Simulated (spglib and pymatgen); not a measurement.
## PrPt structure problem

PrPt: orthorhombic, a = 7.4185 Å, b = 4.6191 Å, c = 5.7441 Å, α = 90.00°, β = 90.00°, γ = 90.00°.

Question: Compute d for (-1 3 1) and (120) and their interplanar angle.

Answer: d(-1 3 1) = 1.458 Å, d(120) = 2.205 Å, angle between normals 32.2°; both lie in the zone [-2 1 -5].

Question: Compute d for (-1 1 3) and (131) and their interplanar angle.

Answer: d(-1 1 3) = 1.721 Å, d(131) = 1.458 Å, angle between normals 57.6°; both lie in the zone [-2 1 -1].

Question: Compute d for (3 2 -1) and (-1 2 3) and their interplanar angle.

Answer: d(3 2 -1) = 1.619 Å, d(-1 2 3) = 1.446 Å, angle between normals 84.4°; both lie in the zone [1 -1 1].

Coordinates from mp-1078557 of the Materials Project (computed, not measured). Analysis: spglib and pymatgen, 0.01 Å.
